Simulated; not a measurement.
**Optical spectrum of CdTe (F-43m) with electron-hole interaction**

How strongly are electron and hole bound in CdTe (F-43m), and what does that do to ε₂?

Calculated with an electronic-structure code; G0W0 and the Bethe-Salpeter equation on PBE, plane waves, PAW.

## Step 1: Set-up

Symmetry: F-43m, No. 216, cubic system. Conventional cell: a = 6.480 Å, b = 6.480 Å, c = 6.480 Å, α = 90.00°, β = 90.00°, γ = 90.00°. Nearest to Cd lie 4 Te at 2.81 Å. Nearest to Te lie 4 Cd at 2.81 Å. Farther neighbours and most contacts between anions are not listed.

The cell and positions come from the Crystallography Open Database and are kept as given unless a step says otherwise. Spin-orbit coupling is left out unless a step names it.

## Step 2: G0W0 for the gap opening

G0W0 replaces the xc potential by the self-energy, built once from these orbitals. Only a window of levels is corrected, while the sums run over the empty bands that the input names. This step takes hard PAW files.

This step: G0W0 on PBE, plane waves, PAW.

File input.yaml:

```yaml
crystal:
  lattice:
    - [0.0, 3.24, 3.24]
    - [3.24, 0.0, 3.24]
    - [3.24, 3.24, 0.0]
  atoms:
    - { symbol: Cd, position: [0.0, 0.0, 0.0] }
    - { symbol: Te, position: [0.25, 0.25, 0.25] }
kpoints:
  mp_grid: { grid: [6, 6, 6] }
hamiltonian:
  xc: pbe
  pseudopotentials: { kind: paw, source: dft }
scf:
  occupations: { method: fixed }
gw:
  n_empty_bands: 1831
  ecut_chi: 520
  qp_bands: [v2, c2]
  qp_kpoints: band_edges
  screening: { model: contour_deformation }
```

On the command line:

```bash
> dft run input.yaml --threads 3 --pin off --max-ram 92160MiB --backend cuda --events-out ev --progress --plain --runs-dir out --devices 1 --max-vram 13GiB
```

Numbers of over 12 decimals in the logs are rounded to 6 here.

Log:

```text
GPUs: using 1 of 1 available (devices: 1).
Engine: dft, x86_64-unknown-linux-gnu
Pseudopotentials: kind: paw
Pseudopotential: Cd, paw, valence charge 20, recommended cutoff 520 eV (normal), Cd.paw
Pseudopotential: Te, paw, valence charge 16, recommended cutoff 640 eV (normal), Te.paw
Functional definition: PBE
  parameter kappa = 0.804
  parameter beta = 0.066725
  exchange = pbe_x(kappa = kappa, mu = beta*pi^2/3)
  correlation = pbe_c(beta = beta)
device memory: the entry about to start is reckoned to put 1.0 GiB on a device that reports 41.6 GiB free (of which the cap on the GPU budget leaves the run 13.0 GiB)
GPU FFT provider: cuFFT
GPU libraries: cuBLAS 13.8.2, cuFFT 12.4.0, cuSOLVER 12.3.4
Crystal: 2 atoms, lattice volume = 68.024 Å³
Basis set: ecut = 640 eV, 2445 PW (Γ)
Bands: 22, of which v1, the nominal top of the filled ones, is band 18 counted from 1 (17 counted from 0)
Symmetry: 24 space group operations
Space group: F-43m (ITA 216), of the structure as read, at distance tolerance 4.1e-5 Å
k-points: 16 of 216 (time reversal used)
Non-local potential: Cd, projectors of the file, l = 0: 3, l = 1: 3, l = 2: 2, l = 3: 2
Non-local potential: Te, projectors of the file, l = 0: 2, l = 1: 2, l = 2: 3, l = 3: 2
PAW form: soft (Blöchl's): semilocal exchange-correlation on the pseudo side does not see the compensation charge
PAW one-centre angular grid: Cd, 590 points (default); XC on 64 Gauss nodes
PAW one-centre angular grid: Te, 590 points (default); XC on 64 Gauss nodes
Initial density: superposition of atomic densities (chi_scale 0.1, normalization cell, long waves kept (reshape's long-wave potential 0.00 eV rms))
[...]
gw.qp_kpoints: band_edges: 9 of 16 stored k-points solved, in 1 pass; an edge of the gap read off the rows below is read off those points alone
    valence top: of the k-points left out ik 7 came nearest to being solved in a further pass, in band 18 (counted from 1, as in the quasiparticle table): it holds the edge there only if its correction is more favourable than any solved in that band by at least 0.798 eV; those differ by 0.052 eV
    conduction bottom: of the k-points left out ik 10 came nearest to being solved in a further pass, in band 19 (counted from 1, as in the quasiparticle table): it holds the edge there only if its correction is more favourable than any solved in that band by at least 1.976 eV; those differ by 0.154 eV
    ik  band        ε_KS         Σx   Σc(E_QP)       V_xc       Z   E_QP_lin       E_QP  E_QP is
     0    17      7.7742   -17.7425     0.9777   -15.8857  0.7461     6.9270     6.8950  root
     0    18      7.7742   -17.7425     0.9777   -15.8857  0.7461     6.9270     6.8950  root
     0    19      8.5450    -9.6403    -3.7789   -13.3078  0.7713     8.4341     8.4336  root
     0    20     12.3926    -6.6897    -4.2051   -10.8747  0.7510    12.3725    12.3725  root
     1    17      7.5466   -17.4120     1.0525   -15.4707  0.7443     6.6902     6.6579  root
     1    18      7.5466   -17.4120     1.0525   -15.4707  0.7443     6.6902     6.6579  root
     1    19      9.6336    -9.6718    -3.7902   -13.3448  0.7633     9.5169     9.5164  root
     1    20     12.5064    -7.0404    -4.2457   -11.1878  0.7490    12.4085    12.4080  root
[...]
12    17      5.9120   -15.6217     1.6903   -13.0006  0.7225     5.0060     4.9813  root
    12    18      5.9120   -15.6217     1.6903   -13.0006  0.7225     5.0060     4.9813  root
    12    19     10.3885    -5.9862    -3.6038    -9.3904  0.7737    10.1904    10.1889  root
    12    20     10.4542    -8.1643    -3.8619   -11.9413  0.7618    10.3697    10.3694  root
[key lines of the parts left out:]
SCF converged after 7 iterations
Free energy (F): -15239.177781 eV
Fermi energy:    7.774199 eV
```

It took 8.5 min on 1 × NVIDIA H100 80GB HBM3 (shared by 6 runs) with 3 threads of AMD EPYC 7R13 (Zen 3), shared host; peak memory 14 GiB.

Reading the cycles: dr2 is the Hartree energy of the density residual (eV), the measure of convergence; HF is the Harris–Foulkes estimate of the energy, which meets the free energy F at convergence.

This step gave:

- bands summed: 1849
- RPA ε∞ on this mesh (eigenvalues): 12.89, 12.89, 12.89
- plane waves in the screening matrix: 1837
- q-points in the mesh: 216
- G0W0 gap on the mesh: 1.539 eV
- k of the valence top: 0, 0, 0
- k of the conduction bottom: 0, 0, 0
- starting gap on the mesh: 0.7708 eV
- Z at the valence top: 0.7461
- Z at the conduction bottom: 0.7713
- least direct G0W0 gap on the computed points: 1.539 eV

The gap on the mesh goes from 0.77 eV to 1.54 eV, a correction of +0.77 eV. Between the two edge states, bare exchange in place of the xc potential would open the gap by 5.52 eV, and correlation takes back 4.76 eV.

The least gap on the mesh changes by +0.768 eV; this is taken as a rigid shift (scissors) of the empty bands in the next step. The G0W0 run used hard PAW files, the next step PAW set soft_1.

## Step 3: The Bethe-Salpeter equation

Light makes an electron and a hole together. The Bethe-Salpeter equation adds their screened attraction and their exchange, in a window of bands around the gap. The screening is rebuilt for this mesh, statically, with 110 empty bands and 150 eV, which need not match the G0W0 run that gave the shift.

This step: Bethe-Salpeter equation with static RPA screening on PBE, plane waves, PAW; PAW set soft_1.

input.yaml, the sections that differ from step 2:

```yaml
kpoints:
  mp_grid: { grid: [10, 10, 10] }
hamiltonian:
  xc: pbe
  pseudopotentials: { kind: paw, paw: { folder: soft_1 } }
gw:
  n_empty_bands: 110
  ecut_chi: 150
  qp_bands: [v1, c1]
  qp_kpoints: []
  bse:
    transition_bands: [v3, c2]
    qp_source: scissors
    spin: both
    broadening: 0.15
    e_max: 6
    de: 0.05
    n_excitons: 12
    scissors: 0.768
# crystal, scf: as in step 2
```

Log:

```text
GPUs: using 1 of 1 available (devices: 1).
[...]
GPU FFT provider: cuFFT
GPU libraries: cuBLAS 13.8.2, cuFFT 12.4.0, cuSOLVER 12.3.4
Crystal: 2 atoms, lattice volume = 68.024 Å³
Basis set: ecut = 420 eV, 1363 PW (Γ)
Bands: 22, of which v1, the nominal top of the filled ones, is band 18 counted from 1 (17 counted from 0)
[... 1 set-up line left out ...]
[...]
k-points: 47 of 1000 (time reversal used)
[...]
GPU buffer pool allocated for 32768 grid points (all kernels)
[...]
SCF iter   1: F=—  HF=-15235.496063 eV  |F-HF|=—  |Δ(HF+E_count)|=         —  Δρ=2.11e-2  dr2=2.09e-1  ethr=3.10e-3  ⟨swp⟩=4.8  Hψ=4069  notcnv=0  defer=86
[...]
SCF iter   7: F=-15235.473230 eV  HF=-15235.473230 eV  |F-HF|=1.55e-8  |Δ(HF+E_count)|=   8.19e-8  Δρ=3.69e-6  dr2=8.52e-9  ethr=2.78e-10  ⟨swp⟩=8.0  Hψ=4550  notcnv=0
SCF 1 converged in 7 iterations: F = -15235.473230 eV  dr2 = 8.52e-9
[...]
NSCF: frozen V_eff on 47 k-points, pencils in batches of 32, up to order 88
[...]
NSCF: frozen V_eff on 47 k-points
G₀W₀ screening: q 1/47
[... further progress lines ...]
BSE kernel: spin channel 1/2
BSE solve: spin channel 1/2
BSE kernel: spin channel 2/2
BSE solve: spin channel 2/2
[...]
SCF converged after 7 iterations
Free energy (F): -15235.473230 eV
[...]
Internal energy: -15235.473230 eV  (E = F + TS)
E sigma→0 (E₀):  -15235.473230 eV
Fermi energy:    7.457025 eV
[...]
--- Band table (eV; the first three rows and the last of 47) ---
  k-point 0: bands = [... 14 lower, -0.5590, 7.4570, 7.4570, 7.4570, 8.2296, 12.0769, 12.0769, 12.0769]
  k-point 1: bands = [... 14 lower, -0.5597, 6.5430, 7.3663, 7.3663, 8.9320, 12.0305, 12.2190, 12.2190]
  k-point 2: bands = [... 14 lower, -0.5601, 5.3187, 7.1503, 7.1503, 9.4110, 12.3913, 12.5126, 12.5126]
  k-point 46: bands = [... 14 lower, 0.0057, 3.2645, 5.1796, 5.2924, 11.4816, 11.6842, 13.5763, 14.0593]
--- G₀W₀: static screening alone, 1000 q-points, 110 empty bands' worth ---
[...]
no quasiparticle row is asked (gw.qp_kpoints: []): no self-energy is formed
--- BSE, the full Hamiltonian: transition bands 16..20 (1-based), QP source scissors Δ = 0.7680 eV, η = 0.1500 eV ---
  direct gap over the transition bands E_g = 1.5406 eV
  independent-particle ε₂ (isotropic): the first peak in photon energy that reaches 0.5 of the largest value on the photon grid stands at 3.4500 eV
  singlet: D = 6066 transitions (at most N_k N_v N_c = 1000·3·4), matrices of 24.68 MB by symmetry, their asymmetry as assembled 4.51e-14
    solver: dense (6066 poles)
    ε₂ (isotropic): the first peak in photon energy that reaches 0.5 of the largest value on the photon grid stands at 3.2000 eV
    lowest excitons Ω (binding E_g − Ω): Ω1 = 1.4429 eV (0.0977 eV) Ω2 = 1.4429 eV (0.0977 eV) Ω3 = 1.4429 eV (0.0977 eV)
  triplet (exchange-off; dark — its exciton energies are the physical product): D = 6066 transitions (at most N_k N_v N_c = 1000·3·4), matrices of 24.68 MB by symmetry, their asymmetry as assembled 4.51e-14
    solver: dense (6066 poles)
[...]
```

It took 2.5 min on 1 × NVIDIA H100 80GB HBM3 (shared by 6 runs) with 3 threads; peak memory 3.3 GiB.

bse_excitons_triplet.tsv:

```text
# bse excitons: channel = triplet (dark — its exciton energies are the physical product), n_excitons = 12 (ranked ascending in energy_ev)
# transition_bands = [16, 20] (1-based inclusive; [v3, c2]), kernel dimension D = 6066 (at most N_k N_v N_c = 1000 x 3 x 4), memory of the matrices that symmetry leaves = 24675952 bytes
# qp_source = scissors, shift_ev = 0.768000
# broadening_ev = 0.150000
# hamiltonian = full (excitation and de-excitation coupled)
# exchange_cutoff = none
# solver = dense
# direct_gap_ev = 1.540585
# matrix_asymmetry = 4.510265e-14
# rank	energy_ev	weight_ang2	binding_ev
1	1.441618	3.132047e1	0.098967
2	1.441618	3.132047e1	0.098967
3	1.441618	3.132047e1	0.098967
4	2.204132	4.573054e1	-0.663546
5	2.204132	4.573054e1	-0.663546
6	2.204132	4.573054e1	-0.663546
7	2.230701	0.000000e0	-0.690115
8	2.230701	0.000000e0	-0.690115
9	2.230883	0.000000e0	-0.690298
10	2.230883	0.000000e0	-0.690298
11	2.230883	0.000000e0	-0.690298
12	2.246960	0.000000e0	-0.706375
```

Numbers from this step:

- RPA ε∞ on this mesh (eigenvalues): 8.875, 8.875, 8.875
- lowest singlet exciton: 1.443 eV
- binding of the lowest state below the direct gap: 0.09774 eV
- first strong exciton (over a fiftieth of the strongest listed): 1.443 eV
- direct gap of the transition levels: 1.541 eV
- transitions in the window: 6066
- lowest triplet exciton: 1.442 eV
- triplet binding: 0.09897 eV

The binding is 0.87 times the screened Coulomb term of one mesh cell (0.11 eV), so it is not shown settled.

The lowest singlet stands at 1.443 eV, 0.098 eV under the least direct gap on its mesh.

Singlet. Exciton lines, with heights relative to the strongest:

```tsv
position (eV)	lines merged	label	weight, relative
1.443	3	binding 0.098 eV	74
2.209	3	0.669 eV above the gap	100
2.231	3	0.690 eV above the gap	0.0
2.233	2	0.692 eV above the gap	0.0
2.247	1	0.706 eV above the gap	0.0
```

Labels count from the least direct gap. A state built on deeper or higher bands can be bound though it lies near or above that gap.

Lorentzian half-width 0.15 eV; transition window only. Limits: finite bands, cutoff and mesh; no spin-orbit coupling; exciton not shown settled in the k mesh. ε₂ against photon energy; read off at these points:

```tsv
photon energy (eV)	BSE xx=yy=zz	no interaction, no local fields xx=yy=zz
0.00	0	0
0.15	0.0366	0.0244
0.30	0.0758	0.0502
0.50	0.138	0.0902
0.65	0.200	0.128
0.80	0.289	0.180
0.95	0.436	0.259
1.15	0.900	0.473
1.30	1.99	0.900
1.45	3.61	2.12
1.60	2.08	2.52
1.80	1.40	1.09
1.95	1.87	0.969
2.10	3.71	1.36
2.20	5.36	2.12
2.25	5.20	2.72
2.45	3.30	2.61
2.60	4.71	2.08
2.75	7.05	2.98
2.90	8.17	4.16
3.10	10.7	4.56
3.20	12.1	5.27
3.25	11.4	6.11
3.40	8.96	7.65
3.55	8.55	7.14
3.75	10.1	6.86
3.90	8.14	8.49
4.05	6.25	8.70
4.20	5.99	6.92
4.40	8.55	6.23
4.55	9.83	7.62
4.70	10.3	9.21
4.85	10.6	10.0
4.95	11.3	9.87
5.05	10.2	10.4
5.20	7.46	13.3
5.35	6.57	12.1
5.50	5.32	11.7
5.70	4.76	9.43
5.85	3.84	9.48
6.00	3.13	6.93
```

## Step 4: Outcome

```
direct gap of the transition levels                            : 1.541 eV
lowest singlet exciton                                         : 1.443 eV (not shown settled in the k mesh)
binding of the lowest state below the direct gap               : 0.098 eV (not shown settled in the k mesh)
first strong exciton (over a fiftieth of the strongest listed) : 1.443 eV (not shown settled in the k mesh)
lowest triplet exciton                                         : 1.442 eV (not shown settled in the k mesh)
BSE settings                                                   : 10×10×10 mesh, bands v3 to c2, scissors 0.768 eV, screening to 150 eV, broadening 0.15 eV
known limits                                                   : not at the basis limit; no spin-orbit coupling
```

**Reading.** The lowest singlet lies at 1.443 eV, 0.098 eV below the direct gap of 1.541 eV and is bright. The lowest triplet lies 1 meV below the lowest singlet; electron-hole exchange lifts the singlet. Averaged over the axes and within the window, the tallest peak of ε₂ lies at 5.2 eV without the electron-hole interaction and at 3.2 eV with it (not always the same feature), and its height goes from 13 to 12; the share of the area under ε₂ that lies below the direct gap goes from 2 % (broadening alone) to 4 %. One cell of this mesh carries a screened Coulomb term of about 0.11 eV (Madelung constant of a cube times e² over ε∞ and the supercell's size), and the binding is 0.87 times that, so much of it may be the mesh's own, and it is not shown settled. A rigid shift treats all transitions alike. In the G0W0 table the openings from the upper filled bands to the empty bands at the same k run from +0.73 to +0.88 eV (median +0.82), where the shift is +0.77 eV, so peaks stand off by such differences. Screening is static and electronic alone, with no phonons, and the spectrum holds only transitions inside the band window. The many-body steps are scalar-relativistic: spin-orbit coupling is not in them.

[Paths, hosts, dates, memory and timing lines, banners, echoed tables and standing remarks are left out of the program output.]

[Logs are printed without paths, hosts, clocks, repeated set-up lines and the standing remarks that a program may print on its own settings, such as how far it seeks lower states.]

[Runs of the session that timed out or met a known fault of the program may be left out.]

[Cells called generated may have been cut or substituted from an entry of the Crystallography Open Database or the Materials Project.]

[Hosts, paths, dates, database ids (printed as entryN), source tags and the programs' standing remarks are cut or masked in the printed files.]
